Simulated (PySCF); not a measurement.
C$_{4}$H$_{11}$O$_{2}$Sn (SMILES CCC[CH2][Sn+]([OH])[OH]), charge +1, singlet, at the geometry of the source list (all electrons, no relativity); SVWN5/STO-3G in PySCF.

PySCF was given this input:
```python
from pyscf import gto, scf, dft

mol = gto.Mole()
mol.atom = '''
    Sn   -0.802500    0.539700    2.463300
    C    -0.381600   -0.627500    0.299000
    C     0.809600   -0.064000   -0.339000
    C     0.943100   -0.833000   -1.701700
    C     0.019200   -0.317300   -2.786400
    H    -0.302000   -1.654100    0.656000
    H    -1.335000   -0.390600   -0.170800
    H     0.713400    0.999700   -0.562800
    H     1.717600   -0.246300    0.238800
    H     1.980000   -0.680900   -2.008200
    H     0.796700   -1.902700   -1.546500
    H     0.129300    0.755700   -2.919800
    H    -1.025300   -0.543600   -2.591500
    H     0.285200   -0.798400   -3.725800
    O    -1.470200    2.379800    2.251800
    H    -1.576600    2.940000    3.029600
    O    -0.400200    0.580300    4.424500
    H    -0.100700   -0.136800    4.989500
'''
mol.basis = 'sto-3g'
mol.charge = 1
mol.spin = 0
mol.verbose = 4
mol.build()

mf = dft.RKS(mol)
mf.xc = 'lda,vwn'
mf.kernel()
```

Output, abridged:

```
PySCF version 2.14.0

[INPUT] verbose = 4
[INPUT] num. atoms = 18
[INPUT] num. electrons = 100
[INPUT] charge = 1
[INPUT] spin (= nelec alpha-beta = 2S) = 0
[INPUT] symmetry False subgroup None
[INPUT] Mole.unit = angstrom
[INPUT] Symbol           X                Y                Z      unit          X                Y                Z       unit  Magmom
[INPUT]  1 Sn    -0.802500000000   0.539700000000   2.463300000000 AA   -1.516505214963   1.019885189428   4.654962362641 Bohr   0.0
[INPUT]  2 C     -0.381600000000  -0.627500000000   0.299000000000 AA   -0.721119489134  -1.185803143165   0.565028111245 Bohr   0.0
[INPUT]  3 C      0.809600000000  -0.064000000000  -0.339000000000 AA    1.529922270448  -0.120942471972  -0.640617156228 Bohr   0.0
[INPUT]  4 C      0.943100000000  -0.833000000000  -1.701700000000 AA    1.782200708077  -1.574141861763  -3.215746946172 Bohr   0.0
[INPUT]  5 C      0.019200000000  -0.317300000000  -2.786400000000 AA    0.036282741592  -0.599610099324  -5.265532873488 Bohr   0.0
[INPUT]  6 H     -0.302000000000  -1.654100000000   0.656000000000 AA   -0.570697289619  -3.125795982643   1.239660337715 Bohr   0.0
[INPUT]  7 H     -1.335000000000  -0.390600000000  -0.170800000000 AA   -2.522784376294  -0.738127024255  -0.322765222076 Bohr   0.0
[INPUT]  8 H      0.713400000000   0.999700000000  -0.562800000000 AA    1.348130617265   1.889159206728  -1.063537862905 Bohr   0.0
[INPUT]  9 H      1.717600000000  -0.246300000000   0.238800000000 AA    3.245793591553  -0.465439544480   0.451266598546 Bohr   0.0
[INPUT] 10 H      1.980000000000  -0.680900000000  -2.008200000000 AA    3.741657726639  -1.286714518216  -3.794948003352 Bohr   0.0
[INPUT] 11 H      0.796700000000  -1.902700000000  -1.546500000000 AA    1.505544803441  -3.595581897210  -2.922461451640 Bohr   0.0
[INPUT] 12 H      0.129300000000   0.755700000000  -2.919800000000 AA    0.244341587906   1.428066032334  -5.517622338505 Bohr   0.0
[INPUT] 13 H     -1.025300000000  -0.543600000000  -2.591500000000 AA   -1.937536195517  -1.027255121314  -4.897225251810 Bohr   0.0
[INPUT] 14 H      0.285200000000  -0.798400000000  -3.725800000000 AA    0.538949890726  -1.508757337853  -7.040741594905 Bohr   0.0
[INPUT] 15 O     -1.470200000000   2.379800000000   2.251800000000 AA   -2.778275348336   4.497170231240   4.255285287296 Bohr   0.0
[INPUT] 16 H     -1.576600000000   2.940000000000   3.029600000000 AA   -2.979342207989   5.555794806221   5.725114266982 Bohr   0.0
[INPUT] 17 O     -0.400200000000   0.580300000000   4.424500000000 AA   -0.756268395051   1.096608070085   8.361093238138 Bohr   0.0
[INPUT] 18 H     -0.100700000000  -0.136800000000   4.989500000000 AA   -0.190295420744  -0.258514533841   9.428788498517 Bohr   0.0

nuclear repulsion = 675.080498378827
number of shells = 40
number of NR pGTOs = 204
number of NR cGTOs = 68
basis = sto-3g
ecp = {}

******** <class 'pyscf.dft.rks.RKS'> ********
method = RKS
initial guess = minao
damping factor = 0
level_shift factor = 0
DIIS = <class 'pyscf.scf.diis.CDIIS'>
diis_start_cycle = 1
diis_space = 8
diis_damp = 0
SCF conv_tol = 1e-09
SCF conv_tol_grad = None
SCF max_cycles = 50
direct_scf = True
direct_scf_tol = 1e-13
XC library pyscf.dft.libxc version 7.1.2
    S. Lehtola, C. Steigemann, M. J. T. Oliveira, and M. A. L. Marques,  SoftwareX 7, 1–5 (2018)
XC functionals = lda,vwn
    P. A. M. Dirac,  Math. Proc. Cambridge Philos. Soc. 26, 376 (1930)
    F. Bloch,  Z. Phys. 57, 545 (1929)
    S. H. Vosko, L. Wilk, and M. Nusair,  Can. J. Phys. 58, 1200 (1980)
radial grids:
    Treutler-Ahlrichs [JCP 102, 346 (1995); DOI:10.1063/1.469408] (M4) radial grids

becke partition: Becke, JCP 88, 2547 (1988); DOI:10.1063/1.454033
pruning grids: <function nwchem_prune>
grids dens level: 3
symmetrized grids: False
atomic radii adjust function: <function treutler_atomic_radii_adjust>
small_rho_cutoff = 0
Set gradient conv threshold to 3.16228e-05
Initial guess from minao.
tot grids = 214488
init E= -6246.45103142431
  HOMO = -0.461623059969549  LUMO = -0.43775440484104  gap/eV = 0.64950
cycle= 1 E= -6261.9412640101  delta_E= -15.5  |g|= 0.838  |ddm|= 5.06
  HOMO = -0.0226298671040703  LUMO = 0.0197917710525781  gap/eV = 1.15435
cycle= 2 E= -6258.70794414671  delta_E= 3.23  |g|= 2.71  |ddm|= 4.81
  HOMO = -0.27008001577315  LUMO = -0.104719752194553  gap/eV = 4.49968
cycle= 3 E= -6262.19142674562  delta_E= -3.48  |g|= 0.422  |ddm|= 4.88
  HOMO = -0.304574089421904  LUMO = -0.196043675004385  gap/eV = 2.95326
cycle= 4 E= -6262.28082628311  delta_E= -0.0894  |g|= 0.217  |ddm|= 1.34
  HOMO = -0.309300419161428  LUMO = -0.208983792982586  gap/eV = 2.72975
cycle= 5 E= -6262.29363256262  delta_E= -0.0128  |g|= 0.134  |ddm|= 0.558
  HOMO = -0.309557471752172  LUMO = -0.202996903407202  gap/eV = 2.89966
cycle= 6 E= -6262.29564208747  delta_E= -0.00201  |g|= 0.116  |ddm|= 0.327
  HOMO = -0.31159676262311  LUMO = -0.203198254150735  gap/eV = 2.94967
cycle= 7 E= -6262.30039895651  delta_E= -0.00476  |g|= 0.0189  |ddm|= 0.189
  HOMO = -0.311725456745996  LUMO = -0.203381120135574  gap/eV = 2.94820
cycle= 8 E= -6262.30051107746  delta_E= -0.000112  |g|= 0.0099  |ddm|= 0.0443
  HOMO = -0.312358680627297  LUMO = -0.203380529127367  gap/eV = 2.96545
cycle= 9 E= -6262.300546731  delta_E= -3.57e-05  |g|= 0.000972  |ddm|= 0.0148
  HOMO = -0.312524919347875  LUMO = -0.203415661936336  gap/eV = 2.96901
cycle= 10 E= -6262.3005471083  delta_E= -3.77e-07  |g|= 0.000498  |ddm|= 0.00294
  HOMO = -0.312481155749222  LUMO = -0.203409527421549  gap/eV = 2.96799
cycle= 11 E= -6262.30054719975  delta_E= -9.14e-08  |g|= 0.000132  |ddm|= 0.000659
  HOMO = -0.312465152683052  LUMO = -0.203407069527165  gap/eV = 2.96762
cycle= 12 E= -6262.30054720722  delta_E= -7.47e-09  |g|= 1.05e-05  |ddm|= 0.000229
  HOMO = -0.312463371989361  LUMO = -0.203406465610084  gap/eV = 2.96759
cycle= 13 E= -6262.30054720724  delta_E= -2.55e-11  |g|= 2.54e-06  |ddm|= 2.54e-05
  HOMO = -0.312464261021301  LUMO = -0.203406904898366  gap/eV = 2.96760
Extra cycle  E= -6262.30054720725  delta_E= -1.09e-11  |g|= 5.61e-06  |ddm|= 1.65e-05
converged SCF energy = -6262.30054720725
```
